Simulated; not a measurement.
The band gap in a series of structures.

Cell A: HfO2 (P2₁/c), 96 atoms in the cell, the relaxed perfect crystal repeated, atoms not moved again, k-point mesh 2×2×2 on the run's own vectors.

Cell B: a supercell of 96 sites of HfO2 (P2₁/c) with one empty O site amid 4 Hf; spin state with PBE: run without spin, k-point mesh 2×2×2.
```xyz
95
Lattice="10.3222 0.0000 -0.0102 0.0000 10.4237 0.0000 -1.7858 0.0000 10.5544" Properties=species:S:1:pos:R:3 pbc="T T T"
Hf     0.7951     2.3848     3.7368
Hf     3.4776     2.8262     1.5333
Hf     3.0352     4.9841     4.1719
Hf     1.2369     0.2225     1.1005
O      1.4504     3.8911     5.1529
O      2.8219     1.3384     0.1214
O      2.3788     1.2693     2.7620
O      1.8937     3.9472     2.5090
O      0.0367     1.7120     1.8415
O      4.2339     3.4942     3.4316
O      4.6812     4.3146     0.7917
O     -0.4020     0.8844     4.4742
Hf    -0.1020     2.3856     9.0148
Hf     2.5836     2.8351     6.8151
Hf     2.1381     4.9845     9.4509
Hf     0.3381     0.2295     6.3810
O      0.5546     3.8697    10.4294
O      1.9256     1.3398     5.3994
O      1.4829     1.2671     8.0385
O      1.0047     3.9436     7.7963
O     -0.8564     1.7109     7.1150
O      3.3444     3.5013     8.7115
O      3.7840     4.3227     6.0717
O     -1.3054     0.8948     9.7550
Hf     0.7855     7.5902     3.7517
Hf     3.4769     8.0471     1.5402
Hf     3.0412    10.1978     4.1751
Hf     1.2294     5.4355     1.1014
O      1.4771     9.0246     5.1614
O      2.8196     6.5511     0.1267
O      2.3701     6.4860     2.8096
O      1.8971     9.1658     2.5144
O      0.0306     6.9160     1.8333
O      4.2432     8.7214     3.4277
O      4.6779     9.5281     0.7942
O     -0.3932     6.1042     4.4824
Hf    -0.1067     7.5957     9.0097
Hf     2.5697     8.0419     6.8084
Hf     2.1347    10.2004     9.4510
Hf     0.3568     5.4546     6.3789
O      0.5507     9.0822    10.4285
O      1.4897     6.4753     8.0047
O      0.9922     9.1624     7.7904
O     -0.8647     6.9257     7.1183
O      3.3275     8.7032     8.7159
O      3.7879     9.5368     6.0735
O     -1.3040     6.1045     9.7528
Hf     5.9568     2.3832     3.7302
Hf     8.6396     2.8276     1.5274
Hf     8.2035     4.9840     4.1731
Hf     6.3982     0.2214     1.0921
O      6.5977     3.8782     5.1420
O      7.9832     1.3386     0.1149
O      7.5400     1.2646     2.7519
O      7.0585     3.9448     2.5071
O      5.1985     1.7110     1.8315
O      9.4011     3.5014     3.4220
O      9.8445     4.3118     0.7816
O      4.7531     0.8949     4.4700
Hf     5.0602     2.3806     9.0075
Hf     7.7471     2.8368     6.8025
Hf     7.2981     4.9891     9.4417
Hf     5.5049     0.2261     6.3708
O      5.7164     3.8700    10.4222
O      7.0928     1.3450     5.3904
O      6.6446     1.2648     8.0311
O      6.1615     3.9482     7.7833
O      4.3037     1.7168     7.1102
O      8.5028     3.5024     8.6997
O      8.9487     4.3090     6.0511
O      3.8570     0.8909     9.7474
Hf     5.9550     7.5943     3.7315
Hf     8.6397     8.0384     1.5307
Hf     8.1920    10.2001     4.1671
Hf     6.3981     5.4350     1.0931
O      6.6073     9.0861     5.1467
O      7.9800     6.5507     0.1127
O      7.5363     6.4757     2.7535
O      7.0495     9.1576     2.5052
O      5.1894     6.9165     1.8400
O      9.3804     8.7054     3.4337
O      9.8392     9.5307     0.7925
O      4.7311     6.1245     4.4838
Hf     5.0499     7.5952     9.0054
Hf     7.7426     8.0443     6.8065
Hf     7.2981    10.2010     9.4472
Hf     5.5027     5.4405     6.3697
O      5.7130     9.0814    10.4220
O      7.0894     6.5541     5.3895
O      6.6368     6.4797     8.0278
O      6.1584     9.1586     7.7854
O      4.2887     6.9219     7.1057
O      8.4998     8.7109     8.7079
O      8.9484     9.5317     6.0686
O      3.8524     6.1061     9.7509
```

Plane-wave PAW calculations with the program, its default PAW set, cutoff 420 eV, 500 eV for r2SCAN. The structures are at rest with PBE, within the held lattices; other levels are single points on them. Neutral cells; Fermi-Dirac smearing of at most 0.05 eV in the solids, energies taken to zero width. The lattices are those relaxed with PBE, so at other levels the solids can be strained, which adds to the spread. Larger cells are relaxed from a start prepared with the learned potential CHGNet till forces fall under 0.03 eV/Å, which some starts already meet. No structure search was made; lower ones may exist. Spin-orbit coupling is left out. No correction for cell size. A dispersion term ran beside these levels; it doesn't touch the electrons. Gaps are highest filled to lowest empty Kohn-Sham level on the run's k-point mesh, states of defects and surfaces included; edges off the mesh make the true gap smaller, and under 0.08 eV counts as none; a gap is called direct where the least direct separation is within 0.02 eV of it.

Q: Predict the band gap (eV) of each cell with PBE.

A: 
```tsv
cell	PBE
A	4.04
B	1.66
```

With PBE the value of A exceeds that of B by 2.38 eV.

Q: And at the other levels?

A: 
| cell | r2SCAN |
|---|---|
| A | 4.54 |
| B | 1.97 |

With r2SCAN the value of A exceeds that of B by 2.57 eV.
